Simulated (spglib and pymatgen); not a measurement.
HoSe in Fm-3m

Space group Fm-3m (No. 225); a = b = c = 5.7079 Å, α = β = γ = 90.00°

```csv
atom,site,symmetry,x,y,z
Ho,4a,m-3m,0.0000,0.0000,0.0000
Se,4b,m-3m,0.5000,0.5000,0.5000
```

### Question
Decompose the zone-centre vibrations into irreducible representations and say which are IR or Raman active.

### Answer
Point group m-3m, 2 atoms in the primitive cell, 6 modes. Γ = 2T1u. Acoustic: T1u. IR active: T1u. Raman active: none. Silent: none. (Labels as in phonopy's character tables, standard setting.)

The structure is the DFT-relaxed one (GGA, GGA+U or r2SCAN) of Materials Project entry mp-464. By spglib and pymatgen, symprec 0.01 Å.
